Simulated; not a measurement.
Species: AlF, net charge 0, singlet state. 
Geometry from a B3LYP-D3(BJ)/def2-TZVP optimisation:
```xyz
2

Al     0.0000     0.0000    -0.6838
F      0.0000     0.0000     0.9878
```
Charge 0, spin multiplicity 1.

Basis-set convergence of Hartree-Fock and CCSD(T) correlation energies (hartree) with the program. Valence correlation only, unless marked. No spin-orbit coupling. No relativistic terms.

| basis | functions | E(HF) | E(corr, CCSD(T)) |
|---|---|---|---|
| cc-pV(D+d)Z | 37 | -341.42824 | -0.25338 |
| cc-pV(T+d)Z | 69 | -341.47237 | -0.32913 |
| cc-pV(Q+d)Z | 119 | -341.48490 | -0.35618 |
| cc-pV(5+d)Z | 191 | -341.48747 | -0.36641 |

Extrapolating the two largest sets (X = 4 and 5) as X^-3: E(corr) = (125·(-0.36641) - 64·(-0.35618))/61 = -0.3771 Eh, an estimate of the basis-set limit. The largest set recovers 97.2 % of it, the smallest 67.2 %.
